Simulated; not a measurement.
A set of cells, compared by their density of states at the Fermi level.

Cell A: YC (rock salt, Fm-3m), 16 atoms in the cell, the relaxed perfect crystal repeated, atoms not moved again; this is a structure built by hand that this text hasn't matched to a measured one, k-point mesh 5×5×5 on the run's own vectors.

Cell B: a supercell of 16 sites of YC (rock salt, Fm-3m) with one empty C site amid 6 Y; the host is a structure built by hand that this text hasn't matched to a measured one; spin state with PBE: run without spin, k-point mesh 5×5×5.
```xyz
15
Lattice="7.1911 0.0000 0.0000 3.5956 6.2277 0.0000 3.5956 2.0759 5.8715" Properties=species:S:1:pos:R:3 pbc="T T T"
Y      3.5956     2.0759     1.4679
C      1.7978     1.0379     2.9358
Y      5.4772     3.1623     4.3352
C      1.7978     3.1138     0.0000
Y      5.4772     5.1413     1.5364
C     10.7867     4.1518     2.9358
Y      7.1911     6.1308     4.3352
C      3.5956     0.0000     0.0000
Y      7.1911     2.1727     1.5364
C      8.9889     7.2656     2.9358
Y      8.9050     3.1623     4.3352
C      5.3933     3.1138     0.0000
Y      8.9050     5.1413     1.5364
C      7.1911     4.1518     2.9358
Y     10.7867     6.2277     4.4036
```

Computed with an electronic-structure code (plane waves, PAW), the program's default PAW set, cutoff 420 eV. The structures are at rest with PBE, within the held lattices. Neutral cells; Fermi-Dirac smearing of at most 0.05 eV in the solids, energies taken to zero width. Cells are local rest points, mostly with their start's symmetry. Values are for these cell sizes. Spin-orbit coupling is left out. A dispersion term ran beside these levels; it doesn't touch the electrons. Both spins, broadened by a Gaussian of 0.2 eV on the run's mesh.

**Question.** What does PBE give for the density of states at the Fermi level of each cell (states/eV per atom)?

**Answer.** 
```
system   PBE
------  ----
A       0.90
B       0.73
```

With PBE the value of A exceeds that of B by 0.17 states/eV per atom.

The program is a quantum-chemistry and plane-wave code.
